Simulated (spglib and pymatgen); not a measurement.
Space group P4/mbm (No. 127); a = b = 7.237 Å, c = 8.120 Å, α = β = γ = 90.00°

```json
[
 {"atom": "Y", "site": "8k", "symmetry": "..m", "x": "0.1809", "y": "0.3191", "z": "0.2238"},
 {"atom": "Y", "site": "2b", "symmetry": "4/m..", "x": "0.5000", "y": "0.5000", "z": "0.5000"},
 {"atom": "Si", "site": "4h", "symmetry": "m.2m", "x": "0.3852", "y": "0.1148", "z": "0.5000"},
 {"atom": "B", "site": "8i", "symmetry": "m..", "x": "0.1718", "y": "0.0393", "z": "0.0000"},
 {"atom": "B", "site": "4g", "symmetry": "m.2m", "x": "0.4091", "y": "0.0909", "z": "0.0000"},
 {"atom": "B", "site": "4e", "symmetry": "4..", "x": "0.0000", "y": "0.0000", "z": "0.1608"}
]
```

In the conventional cell, repeated periodically, the B atom at (0.4091, 0.0909, 0.0000) of the first cell is removed; no atom relaxes.

### Question
Give the symmetry of the changed crystal and its independent sites.

### Answer
Orthorhombic, point group mm2 (order 4, from 16), Pearson symbol oS58. Sites in one of the equivalent settings:

Space group Amm2 (No. 38); a = 8.1197 Å, b = c = 10.2344 Å, α = β = γ = 90.00°

| atom | site | symmetry | x | y | z |
|---|---|---|---|---|---|
| Y | 8f | 1 | 0.2238 | 0.1809 | 0.0000 |
| Y | 4c | .m. | 0.2238 | 0.0000 | 0.3191 |
| Y | 4c | .m. | 0.2238 | 0.0000 | 0.6809 |
| Y | 4e | m.. | 0.5000 | 0.2500 | 0.2500 |
| Si | 4e | m.. | 0.5000 | 0.1148 | 0.5000 |
| Si | 2b | mm2 | 0.5000 | 0.5000 | 0.3852 |
| Si | 2b | mm2 | 0.5000 | 0.5000 | 0.6148 |
| B | 4d | m.. | 0.0000 | 0.3555 | 0.3163 |
| B | 4d | m.. | 0.0000 | 0.1445 | 0.1837 |
| B | 4d | m.. | 0.0000 | 0.3163 | 0.1445 |
| B | 4d | m.. | 0.0000 | 0.1837 | 0.3555 |
| B | 4d | m.. | 0.0000 | 0.4091 | 0.0000 |
| B | 2a | mm2 | 0.0000 | 0.0000 | 0.0909 |
| B | 8f | 1 | 0.1608 | 0.2500 | 0.2500 |

The structure is the DFT-relaxed one (GGA, GGA+U or r2SCAN) of Materials Project entry mp-1207750. Analysis: spglib and pymatgen, 0.01 Å.
